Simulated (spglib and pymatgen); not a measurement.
## BaLa(BiS$_{3}$)$_{2}$: a form to analyse

Space group P2₁/c (No. 14); a = 4.232 Å, b = 14.959 Å, c = 16.622 Å, α = 90.00°, β = 92.72°, γ = 90.00°

```
atom  site  symmetry       x       y       z
----  ----  --------  ------  ------  ------
Ba      4e         1  0.2561  0.2113  0.1700
La      4e         1  0.2948  0.3742  0.4062
Bi      4e         1  0.7580  0.4786  0.2003
Bi      4e         1  0.2629  0.6278  0.0299
S       4e         1  0.6814  0.0367  0.2023
S       4e         1  0.7648  0.2070  0.0197
S       4e         1  0.2947  0.4164  0.0892
S       4e         1  0.1578  0.0119  0.0502
S       4e         1  0.2233  0.8270  0.2178
S       4e         1  0.2475  0.1694  0.3692
```

Q: Which reflections appear in the electron diffraction pattern down [110]?

A: one of each Friedel pair, out to 0.48 1/Å (kinematic intensities, thin crystal, no double diffraction; above 0.5 % of the strongest):

| hkl | g (1/Å) | d (Å) | I (%) |
|---|---|---|---|
| 1 -1 0 | 0.246 | 4.068 | 6.3 |
| 1 -1 -1 | 0.250 | 3.993 | 7.9 |
| 1 -1 1 | 0.256 | 3.910 | 3.1 |
| 1 -1 -2 | 0.269 | 3.721 | 11 |
| 1 -1 2 | 0.279 | 3.589 | 6.1 |
| 1 -1 -3 | 0.298 | 3.352 | 21 |
| 1 -1 3 | 0.312 | 3.209 | 53 |
| 1 -1 -4 | 0.336 | 2.974 | 100 |
| 1 -1 4 | 0.352 | 2.841 | 61 |
| 006 | 0.361 | 2.767 | 4.2 |
| 1 -1 -5 | 0.380 | 2.632 | 7.9 |
| 1 -1 5 | 0.397 | 2.517 | 5.6 |
| 1 -1 -6 | 0.428 | 2.338 | 0.9 |
| 1 -1 6 | 0.446 | 2.241 | 1.5 |
| 1 -1 -7 | 0.478 | 2.091 | 4.9 |
| 008 | 0.482 | 2.075 | 16 |

Structure: Materials Project mp-555699, relaxed with DFT. Worked out with spglib and pymatgen to 0.01 Å.
